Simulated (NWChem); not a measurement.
```csv
,SMILES,formula,geometry optimised at
A,[OH][Sn][F],"SnHOF, singlet",PBE0/def2-SVP
B,[SH][Cd][GeH3],CdGeH4S,PBE0/def2-SVP
C,C[S][In]([Cl])[Cl],CH3Cl2InS,PBE0/def2-SVP
D,[OH][In]([Br])[Br],InHOBr2,PBE-D3(BJ)/def2-SVP
```

**Question.** Rank by dipole moment, lowest first, as NWChem gives it at TPSS/STO-3G, non-relativistic. Flexible species stand in one conformer each, which need not be the lowest.

**Answer.** B (0.49 D), A (1.07 D), D (2.14 D), C (3.38 D)
